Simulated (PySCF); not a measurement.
AlF, neutral, multiplicity 1. Atoms are numbered in the order given.

```xyz
2

Al     0.0000     0.0000    -0.6813
F      0.0000     0.0000     0.9840
```

The structure is a stationary point at PBE0-D3(BJ)/def2-TZVPD.

Lowest vertical singlet excitation by several levels in PySCF, with rough processor times relative to the cheapest run on one machine. Each run also gave further roots (ADC and EOM-CCSD ionised and attached states too); roots are paired by order and the bases differ. EOM-CCSD serves as a yardstick, not as the true value; all levels that ended soundly for this molecule are listed, with differences from unrounded values.

| level | relative cost | S1 (eV) | S1 minus EOM-CCSD (eV) |
|---|---|---|---|
| TDA-PBE/def2-TZVPD | 1 | 5.58 | 0.08 |
| TDA-LC-ωPBE/def2-TZVPD | 2 | 5.62 | 0.12 |
| EOM-CCSD/aug-cc-pVDZ | 2 | 5.50 | 0.00 |
| TDA-CAM-B3LYP/def2-TZVPD | 2 | 5.73 | 0.23 |
| ADC(3)/aug-cc-pVDZ | 20 | 5.32 | -0.18 |
